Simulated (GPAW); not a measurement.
Worked example: self-consistent single point of AlN (F-43m, 2 atoms in the cell) in GPAW.

Level of theory: PBEsol, GPAW PAW datasets PBEsol (made by gpaw-setup) (plane waves; GPAW).

```xyz
2
Lattice="0.0000 2.1900 2.1900 2.1900 0.0000 2.1900 2.1900 2.1900 0.0000" Properties=species:S:1:pos:R:3 pbc="T T T"
Al     0.0000     0.0000     0.0000
N      1.0950     1.0950     1.0950
```

Reference input (self-consistent single point, DFT PBE, plane waves, GPAW PAW datasets PBE (gpaw-data 1.0.1)): mode = pw; ecut = 950 eV; xc = PBE; kpts = 10 10 10; mesh shift (steps) = 0 0 0; occupations.name = fermi-dirac; occupations.width = 0.01 eV; nbands = -8; convergence.density = 1e-05 e/electron; convergence.energy = 1e-05 eV/electron; convergence.bands = -6; symmetry.symmorphic = false. This run's input differs from it in these lines:

```diff
@@ -13,3 +13,3 @@
 calc = GPAW(mode=PW(950),
-            xc='PBE',
+            xc='PBEsol',
             kpts={'size': (10, 10, 10), 'gamma': True},
```

Its files differ too (potentials: GPAW PAW datasets PBEsol (made by gpaw-setup)).

Output (repeated stretches shortened):

```
     iter     time        total  log10-change:
                         energy   eigst   dens
iter:   1 --:--:--   -17.551089   +0.72
iter:   2 --:--:--   -17.046044   -0.49  -0.57
iter:   3 --:--:--   -15.618393   -1.07  -0.62
iter:   4 --:--:--   -15.591258   -2.14  -1.03
iter:   5 --:--:--   -15.591946   -2.45  -1.22
iter:   6 --:--:--   -15.592221   -3.83  -2.40
iter:   7 --:--:--   -15.592471   -3.94  -2.29
iter:   8 --:--:--   -15.591852   -4.09  -2.46
iter:   9 --:--:--   -15.591850   -6.61  -3.64
iter:  10 --:--:--   -15.591850c  -7.85c -3.75
iter:  11 --:--:--   -15.591850c  -7.99c -3.76
iter:  12 --:--:--   -15.591851c  -6.78  -3.71
iter:  13 --:--:--   -15.591851c  -7.15  -3.78
iter:  14 --:--:--   -15.591850c  -6.67  -3.71
iter:  15 --:--:--   -15.591850c  -7.94c -4.19
iter:  16 --:--:--   -15.591850c  -9.42c -4.89
iter:  17 --:--:--   -15.591850c -11.43c -5.59c
Converged after 17 iterations.

Dipole moment: (-1.143818, -1.143818, -1.143818) |e|*Ang

Energy contributions relative to reference atoms: (reference = -8066.097817)

Kinetic:        +17.597736
Potential:      -15.499648
External:        +0.000000
XC:             -17.798181
Entropy (-ST):   -0.000000
Local:           +0.108242
SIC:             +0.000000
--------------------------
Free energy:    -15.591850
Extrapolated:   -15.591850

Showing only first 2 kpts
 Kpt  Band  Eigenvalues  Occupancy
  0     2      5.80547    2.00000
  0     3      5.80547    2.00000
  0     4      9.87552    0.00000
  0     5     18.18262    0.00000

  1     2      5.59734    2.00000
  1     3      5.59734    2.00000
  1     4     10.74066    0.00000
  1     5     17.56394    0.00000

Fermi level: 6.01712

Gap: 3.177 eV
Transition (v -> c):
   [... lines left out ...]
Direct/indirect transitions are different
Direct gap: 4.070 eV
Transition at: (s=0, k=0, n=3, [0.00, 0.00, 0.00])
Energy (eV): -15.59185

Forces in eV/Ang:
  0 Al    0.00000   -0.00000    0.00000
  1 N     0.00000    0.00000    0.00000

Stress tensor:
    -0.006690    -0.000000    -0.000000
    -0.000000    -0.006690    -0.000000
    -0.000000    -0.000000    -0.006690
Stress (GPa, Voigt): [-1.0719 -1.0719 -1.0719 -0.     -0.     -0.    ]
```

The run converged in 17 iterations. GPAW prints stress with tension positive. Against the reference run the gap on the mesh goes from 3.304 to 3.177 eV.

At such cutoffs GPAW's stress carries a finite-basis (Pulay) error, which enters relaxed cells too; its log prints stress with tension positive.

The starting cell has typed, rounded lattice constants, without a prior relaxation at this level.
